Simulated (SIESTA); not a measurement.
SIESTA 5.4.2, DFT, PBE, numerical atomic orbitals DZP, PseudoDojo PBE standard norm-conserving (rewritten from UPF to PSML): CoH4(ClO)2, atoms displaced (from the phase in space group 12, mp-23853) (H4O2Cl2Co), 9 atoms, spin-polarised from a ferromagnetic start (3 μB on Co). Basis and mesh were picked for this test and aren't claimed converged.

- cell: 5.69, 5.69, 3.60 Å; 96.9, 96.9, 97.5°
- distance to the nearest atom: 0.93 to 2.18 Å
- task: scf
- k mesh: 4×4×4
- PAO.BasisSize: DZP
- PAO.EnergyShift: 0.01 Ry
- MeshCutoff: 300 Ry
- ElectronicTemperature: 300 K
- MaxSCFIterations: 200
- SCF.DM.Tolerance: 0.0001
- Spin: polarized
- Diag.ParallelOverK: true
- SolutionMethod: diagon (default)
- Diag.Algorithm: Divide-and-Conquer (default)
- SCF.H.Tolerance: 0.001 eV (default)
- k-points (for each spin): 44
- basis orbitals: 91
- electrons: 47
- real-space mesh: 60×60×40

Settings of this run: SCF.Mixer.Method = Pulay, SCF.Mixer.Weight = 0.05, SCF.Mixer.History = 6, SCF.Mix.Spin = all, SCF.Mix.First = true, SCF.Mix = Hamiltonian, SCF.Mixer.Variant = stable; 2 ranks.

```
iteration  FreeEng (eV)     dDmax  dHmax (eV)
---------  ------------  --------  ----------
1          -6011.965216  0.763936   20.411272
2          -6015.830403  0.052298   14.742191
3          -6019.541751  0.197677    5.025490
4          -6019.716504  0.125328    5.236348
5          -6020.159510  0.059269    1.616019
6          -6020.003495  0.030474    3.557921
7          -6020.216365  0.037726    0.525968
8          -6020.227735  0.023833    0.163829
9          -6020.227007  0.002493    0.272077
10         -6020.228116  0.010345    0.270720
11         -6020.231635  0.025800    0.090331
12         -6020.232026  0.003252    0.085836
13         -6020.236539  0.047357    0.080578
14         -6020.236579  0.000516    0.081449
…                     …         …           …
22         -6020.246737  0.006311    0.027776
23         -6020.246755  0.000819    0.026746
24         -6020.246901  0.008729    0.025062
25         -6020.246926  0.001866    0.022694
26         -6020.246954  0.013660    0.021775
27         -6020.247038  0.004687    0.011399
28         -6020.247019  0.011513    0.011104
29         -6020.247034  0.001084    0.007468
…                     …         …           …
35         -6020.247066  0.000604    0.001245
36         -6020.247066  0.000138    0.001148
37         -6020.247068  0.000347    0.001003
38         -6020.247068  0.000116    0.000903
39         -6020.247070  0.000931    0.000763
40         -6020.247071  0.000123    0.000768
41         -6020.247072  0.000465    0.000794
42         -6020.247072  0.000061    0.000796
```

It converged after 42 SCF iterations.

### Question
Which change of one setting makes this cycle converge in far fewer steps?

### Answer
Several could match; the one computed here: SCF.Mixer.Weight = 0.5 (21 SCF iterations) or SCF.Mixer.Weight = 0.25 (22 SCF iterations), all else kept. The other changes of this size gave: SCF.Mixer.Weight = 0.8 (39); SCF.Mixer.Weight = 0.02 (59); SCF.Mixer.Weight = 0.01 (112). The first change moves the result by: energy under 0.001 meV/atom, forces (largest component) 0.28 meV/Å, pressure under 0.001 GPa, site moments under 0.001 μB. Counts are of single runs.
